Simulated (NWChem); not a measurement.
System: tetraantimony (Sb4); SMILES [Sb]12[Sb]3[Sb]1[Sb]23

Input file for NWChem:

```
start job
memory heap 200 mb stack 900 mb global 1100 mb
geometry units angstroms noautosym nocenter noautoz
  Sb     0.872960     1.166230    -0.939340
  Sb    -0.716721    -1.172862    -1.056042
  Sb     1.087650    -0.793644     1.091618
  Sb    -1.243890     0.800276     0.903763
end
basis spherical
  Sb library sto-3g
end
dft
  xc b3lyp
  iterations 150
end
property
  response 1 0.0773
end
task dft property
```

STO-3G and 3-21G are far too small for this property and stand as cheap habits. Structure relaxed at the PBE0/def2-SVP (def2 core potentials past Kr) level.

Field at 589 nm.

Question: Predict the main results of this run. (B3LYP/STO-3G, non-relativistic.) Quantities: isotropic polarisability (bohr³); anisotropy (bohr³).

Answer: 
| Property | Result |
|---|---|
| isotropic polarisability (bohr³) | 94.5 |
| anisotropy (bohr³) | 0.0 |
